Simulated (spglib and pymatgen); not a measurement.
Total pair distribution g(r) of the ideal crystal, all pairs weighted alike, broadened by a Gaussian of σ = 0.08 Å:

```
r (Å) | g(r)
      1.7 |  0.00
      1.8 | ## 0.17
      1.9 | ############# 1.23
      2.0 | #################### 1.87
      2.1 | ####### 0.63
      2.2 | ##### 0.47
      2.3 | ############### 1.35
      2.4 | ########## 0.90
      2.5 | # 0.13
      2.6 | # 0.09
      2.7 | ########## 0.89
      2.8 | ##################### 1.97
      2.9 | ################ 1.46
      3.0 | ############################## 2.79
      3.1 | ############################## 2.79
      3.2 | ############## 1.32
      3.3 | ############### 1.42
      3.4 | ###### 0.55
      3.5 | # 0.07
      3.6 | #### 0.38
      3.7 | ############### 1.35
      3.8 | ########### 1.04
      3.9 | #### 0.34
      4.0 | ## 0.23
      4.1 | # 0.10
      4.2 | ###### 0.57
      4.3 | ################# 1.60
      4.4 | ########## 0.95
      4.5 | ## 0.16
      4.6 | #### 0.41
      4.7 | ############### 1.37
      4.8 | ################## 1.69
      4.9 | ################ 1.49
      5.0 | ######### 0.84
      5.1 | ############# 1.23
      5.2 | ####################### 2.13
      5.3 | ############################ 2.63
      5.4 | ################### 1.79
      5.5 | ######## 0.70
      5.6 | # 0.09
      5.7 |  0.00
      5.8 |  0.00
      5.9 | # 0.10
      6.0 | ########### 0.99
```

Pick the candidate that matches the pair distribution.
(A) BaNd2Ti3O10, Cmcm (No. 63), a = 3.9280 Å, b = 28.4911 Å, c = 7.6940 Å, α = β = γ = 90.00°
(B) Ba2NdReO6, Fm-3m (No. 225), a = b = c = 8.6251 Å, α = β = γ = 90.00°
(C) Ba8Re2(WO8)3, R-3m, hexagonal axes (No. 166), a = b = 5.8273 Å, c = 58.3065 Å, α = β = 90.00°, γ = 120.00°

B, Ba2NdReO6, Fm-3m (No. 225), a = b = c = 8.6251 Å, α = β = γ = 90.00°

Other candidates: BaNd2Ti3O10, DFT-relaxed, Materials Project mp-6622; Ba8Re2(WO8)3, DFT-relaxed, Materials Project mp-581446.

Coordinates from mp-1205556 of the Materials Project (computed, not measured). Analysis: spglib and pymatgen, 0.01 Å.
